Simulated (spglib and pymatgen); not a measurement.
Film: LaMg2Ni9, R-3m, hexagonal axes (No. 166), a = b = 4.8641 Å, c = 23.5060 Å, α = β = 90.00°, γ = 120.00°.

Substrate: GaAs, F-43m (No. 216), a = b = c = 5.7502 Å, α = β = γ = 90.00°; face (001).

### Question
Find a small coincidence cell for low-index faces of LaMg2Ni9 on GaAs (001), and its misfit.

### Answer
One answer among several that fit: lattice matching after Zur and McGill, cells up to 250 Å², about 3 % in length and 1 % in angle, strain as put on the film; geometry alone, chemistry at the interface ignored.

```json
[
 {"film face": "(001)", "film meshes": "none", "substrate meshes": "–", "area (Å²)": "–", "side 1 (Å)": "–", "side 2 (Å)": "–", "angle (°)": "–", "strain 1 (%)": "–", "strain 2 (%)": "–"},
 {"film face": "(100)", "film meshes": "none", "substrate meshes": "–", "area (Å²)": "–", "side 1 (Å)": "–", "side 2 (Å)": "–", "angle (°)": "–", "strain 1 (%)": "–", "strain 2 (%)": "–"},
 {"film face": "(110)", "film meshes": "3", "substrate meshes": "12", "area (Å²)": "198.4", "side 1 (Å)": "8.13", "side 2 (Å)": "24.40", "angle (°)": "90.0", "strain 1 (%)": "-2.3", "strain 2 (%)": "+2.5"},
 {"film face": "(012)", "film meshes": "5", "substrate meshes": "12", "area (Å²)": "198.4", "side 1 (Å)": "8.13", "side 2 (Å)": "24.40", "angle (°)": "90.0", "strain 1 (%)": "-2.3", "strain 2 (%)": "+0.3"}
]
```

GaAs: The structure is the DFT-relaxed one (GGA, GGA+U or r2SCAN) of Materials Project entry mp-2534.

Coordinates from mp-5134 of the Materials Project (computed, not measured). Analysis: spglib and pymatgen, 0.01 Å.
